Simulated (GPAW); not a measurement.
# ScI3 monolayer: work function by functional and basis, part 2 of 2

Wanted: work functions and dipole of ScI3 monolayer, with the cost of each level. Where a layer proves gapped, the work function hangs on where the smearing puts the Fermi level, and the band edges take its place.

GPAW 26.7.0; GPAW, PAW setups; layer in a repeated cell with vacuum, relaxation of atoms and in-plane cell (the session's first sound run).

So far, upper work function (eV): step 3 (plane waves, PBE) 5.25; step 4 (revPBE) 5.14; step 5 (LDA) 5.51; step 6 (RPBE) 5.14; step 7 (GPAW, PAW setups) 5.58.

## 8. OptPBE vdW: xc = "optPBE-vdW"

The same geometry under optPBE-vdW, to see how far the functional moves the levels against the vacuum (the van der Waals functionals take revPBE setups).

File run.py:

```python
import json
import numpy as np
from ase import Atoms
from gpaw import GPAW, PW

slab = Atoms(
    ['I', 'I', 'I', 'Sc', 'Sc', 'I', 'I', 'I'],
    positions=[
        [4.71916, -0.00000, 8.00000],
        [-2.35958, 4.08691, 8.00000],
        [1.31474, 2.27719, 8.00000],
        [-0.00000, 4.24274, 9.68137],
        [3.67432, 2.12137, 9.68137],
        [2.62948, 0.00000, 11.36274],
        [-1.31474, 2.27719, 11.36274],
        [2.35958, 4.08691, 11.36274]],
    cell=[[7.34864, -0.0, 0.0], [-3.67432, 6.36411, 0.0], [0.0, 0.0, 19.3627]],
    pbc=[True, True, False])

slab.calc = GPAW(mode=PW(400), xc='optPBE-vdW', kpts={'size': (6, 6, 1), 'gamma': True},
                 occupations={'name': 'fermi-dirac', 'width': 0.05}, nbands='160%',
                 convergence={'density': 1e-05}, maxiter=200,
                 poissonsolver={'dipolelayer': 'xy'},
                 symmetry={'tolerance': 1e-3}, txt='slab.txt')
result = {}
energy = slab.get_potential_energy()
fermi = slab.calc.get_fermi_level()
v = slab.calc.get_electrostatic_potential().mean((0, 1)) - fermi
n = slab.calc.get_pseudo_density().mean((0, 1))
L = slab.cell[2, 2]
z = np.arange(len(v)) * L / len(v)
low, high = slab.positions[:, 2].min(), slab.positions[:, 2].max()
below, above = np.interp([low - 5.8, high + 5.8], z, v)
slopes = [np.interp(x, z, np.gradient(v, z)) for x in (low - 5.8, high + 5.8)]
eps = np.array([[slab.calc.get_eigenvalues(k, s) for k in range(len(slab.calc.get_ibz_k_points()))]
                for s in range(slab.calc.get_number_of_spins())]) - fermi
top, bottom = eps[eps < 0].max(), eps[eps > 0].min()
dipole = slab.get_dipole_moment()[2]
print(f'energy {energy:.4f} eV, Fermi level {fermi:.4f} eV, dipole {dipole:.5f} e A')
print(f'potential 5.8 A off the faces, from the Fermi level: lower {below:.4f} eV, upper {above:.4f} eV')
print(f'slope of the potential there: lower {slopes[0]:.5f}, upper {slopes[1]:.5f} eV/A')
print(f'nearest levels on the mesh: {top:.4f} and {bottom:.4f} eV')
print('magnetic moment', round(slab.get_magnetic_moment(), 3))
result.update(energy=energy, fermi=fermi, dipole=dipole, below=below, above=above, slopes=slopes, edges=[top, bottom],
              z=z.tolist(), v=v.tolist(), n=n.tolist(), positions=slab.positions.tolist(),
              forces=slab.get_forces(apply_constraint=False).tolist(), moments=slab.get_magnetic_moments().tolist())
json.dump(result, open('result.json', 'w'))
```

Command:

```bash
$ OMP_NUM_THREADS=1 OPENBLAS_NUM_THREADS=1 python run.py
```

Elapsed: 4.1 min, on 1 thread of Arm Neoverse V1, shared host; peak memory 0.98 GiB.

Numbers from this step:

- dipole along the normal: 0.001896 e·Å
- levels nearest the Fermi level on the mesh: -1.060, 1.180 eV from the Fermi level
- upper work function: 5.467 eV
- lower work function: 5.473 eV
- upper ionisation energy: 6.527 eV

Table of electrostatic potential energy of an electron (without an applied field's), less the Fermi level, planar mean by z:

```tsv
z (Å)	electrostatic potential energy of an electron (without an applied field's), less the Fermi level, planar mean (eV)
0.0	5.47
0.5	5.47
1.0	5.47
1.5	5.47
2.0	5.47
2.5	5.47
3.0	5.47
3.5	5.47
4.0	5.47
4.5	5.47
5.0	5.46
5.5	5.44
6.0	5.32
6.5	4.83
7.0	2.79
7.5	-4.49
8.0	-13.2
8.5	-5.68
9.0	-0.979
9.5	-3.26
10.0	-2.46
10.5	-1.32
11.0	-8.49
11.5	-12.3
12.0	-1.72
12.5	3.64
13.0	5.03
13.5	5.36
14.0	5.44
14.5	5.46
15.0	5.47
15.5	5.47
16.0	5.47
16.5	5.47
17.0	5.47
17.5	5.47
18.0	5.47
18.5	5.47
19.0	5.47
```

The highest filled level lies 1.06 eV under the Fermi level, so the ionisation energy from the upper face is 5.467 + 1.06 = 6.527 eV, against 6.335 eV in the base run.

## 9. Real-space grid: mode = "fd"

A real-space grid is a second complete basis, so it checks the plane-wave result.

Changes to run.py since step 8:

```diff
@@ -3,3 +3,3 @@
 from ase import Atoms
-from gpaw import GPAW, PW
+from gpaw import GPAW
 
@@ -19,3 +19,3 @@
 
-slab.calc = GPAW(mode=PW(400), xc='optPBE-vdW', kpts={'size': (6, 6, 1), 'gamma': True},
+slab.calc = GPAW(mode='fd', h=0.18, xc='PBE', kpts={'size': (6, 6, 1), 'gamma': True},
                  occupations={'name': 'fermi-dirac', 'width': 0.05}, nbands='160%',
```

It took 12 min on 1 thread; peak memory 1.8 GiB.

Numbers from this step:

| Property | Result |
| --- | --- |
| dipole along the normal | 0.001390 e·Å |
| levels nearest the Fermi level on the mesh | -1.056, 1.199 eV from the Fermi level |
| upper work function | 5.279 eV |
| lower work function | 5.284 eV |
| upper ionisation energy | 6.334 eV |

The highest filled level lies 1.06 eV under the Fermi level, so the ionisation energy from the upper face is 5.279 + 1.06 = 6.334 eV, against 6.335 eV in the base run.

## 10. Atomic orbitals: mode = "lcao"

Atom-centred orbitals end a few angstrom from the surface, which tests how much the density's tail matters.

Changes to run.py since step 9:

```diff
@@ -19,4 +19,4 @@
 
-slab.calc = GPAW(mode='fd', h=0.18, xc='PBE', kpts={'size': (6, 6, 1), 'gamma': True},
-                 occupations={'name': 'fermi-dirac', 'width': 0.05}, nbands='160%',
+slab.calc = GPAW(mode='lcao', basis='dzp', h=0.18, xc='PBE', kpts={'size': (6, 6, 1), 'gamma': True},
+                 occupations={'name': 'fermi-dirac', 'width': 0.05}, nbands='120%',
                  convergence={'density': 1e-05}, maxiter=200,
```

Run time: 68 s. Hardware: 1 thread; peak memory 0.62 GiB.

Numbers from this step:

```yaml
levels_nearest_the_fermi_level_on_the_mesh: -1.060, 1.147 eV from the Fermi level
upper_work_function: 5.021 eV
lower_work_function: 5.026 eV
upper_ionisation_energy: 6.081 eV
```

The highest filled level lies 1.06 eV under the Fermi level, so the ionisation energy from the upper face is 5.021 + 1.06 = 6.081 eV, against 6.335 eV in the base run.

## 11. The ladder

Times are for 1 thread of Arm Neoverse V1, shared host. The series side by side:

```tsv
no.	run	upper ionisation energy (eV)	time	memory (GiB)
1	pw	6.335	2.6 min	0.44
2	revPBE	6.267	2.7 min	0.44
3	LDA	6.536	2.5 min	0.44
4	RPBE	6.275	2.7 min	0.44
5	vdW DF2	6.617	4 min	0.98
6	optPBE vdW	6.527	4.1 min	0.98
7	fd	6.334	12 min	1.8
8	lcao	6.081	68 s	0.62
```

## 12. Side by side

Results and costs are gathered.

This step: comparison of work functions, dipole and cost (GPAW 26.7.0).

Ladder, by row:

```tsv
step	code	work function, upper (eV)	work function, lower (eV)	dipole (e Å)	wall time (s)	peak memory (GiB)	threads
pw	GPAW	5.249	5.254	0.0019	154.3	0.44	1
revPBE	GPAW	5.14	5.145	0.001896	164.6	0.44	1
LDA	GPAW	5.512	5.517	0.001915	149.3	0.44	1
RPBE	GPAW	5.14	5.146	0.001895	160.4	0.44	1
vdW-DF2	GPAW	5.583	5.589	0.001897	242.7	0.98	1
optPBE-vdW	GPAW	5.467	5.473	0.001896	248.6	0.98	1
fd	GPAW	5.279	5.284	0.00139	749.9	1.84	1
lcao	GPAW	5.021	5.026	0.00139	68.03	0.62	1
```

## 13. What came out

| Item | Value |
| --- | --- |
| work function, upper and lower face (Fermi level placed in the gap by the smearing) | 5.249 and 5.254 eV |
| ionisation energy from the upper face (highest filled level on the mesh) | 6.33 eV |
| electron affinity from the upper face (lowest empty Kohn-Sham level on the mesh) | 4.08 eV |
| dipole along the normal | 0.0019 e Å, near the numerical noise |

**Reading.** With plane waves and PBE the ionisation energy from the upper face is 6.33 eV and the Kohn-Sham electron affinity 4.08 eV. The levels nearest the Fermi level on the mesh lie 2.26 eV apart, so the slab is gapped there: the smearing puts the Fermi level inside the gap, and from either face the ionisation energy is the work function plus 1.1 eV. Both are Kohn-Sham levels on the mesh, and semilocal gaps are too small, so the affinity tends to come out too large and the ionisation energy too small. Work functions of a gapped slab move with the place of the Fermi level in the gap; over the runs without a planted fault the highest filled level on the mesh lies 6.08 (lcao) to 6.62 eV (vdW-DF2) under the upper vacuum level. The starting lattice was a guess from atomic radii; the relaxation moved it by -4 %. With elements this heavy, spin-orbit coupling can move band edges by tenths of an eV. The small printed dipole stands for a step of -7.4 meV from the lower to the upper face, and the probes find -5.4 meV; values this small are near the numerical noise of both. The layer's cell and atoms come from the relaxation; spin-orbit coupling and temperature are left out.

[Logs are printed without paths, hosts, clocks, repeated set-up lines and the standing remarks that a program may print on its own settings, such as how far it seeks lower states.]

[Hosts, paths, dates, database ids (printed as entryN), source tags and the programs' standing remarks are cut or masked in the printed files.]
